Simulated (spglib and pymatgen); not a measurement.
Space group Fm-3 (No. 202); a = b = c = 10.8797 Å, α = β = γ = 90.00°

```csv
atom,site,symmetry,x,y,z
Rb,8c,23.,0.2500,0.2500,0.2500
B,48h,m..,0.0000,0.1321,0.0814
H,48h,m..,0.0000,0.2264,0.1383
```

Primitive lattice vectors (Å):
```
0.0000  5.4399  5.4399
5.4399  0.0000  5.4399
5.4399  5.4399  0.0000
```

### Question
Compute the reciprocal basis b1, b2, b3 (a_i·b_j = 2π δ_ij).

### Answer
rows in 1/Å:
```
-0.5775   0.5775   0.5775
 0.5775  -0.5775   0.5775
 0.5775   0.5775  -0.5775
```

Zone volume 0.7705 Å⁻³.

### Question
Reduce the Γ-centred 6×6×6 Monkhorst–Pack mesh by symmetry and time reversal: how many points are left?

### Answer
18 of 216.

Structure: Materials Project mp-24123, relaxed with DFT. Analysis: spglib and pymatgen, 0.01 Å.
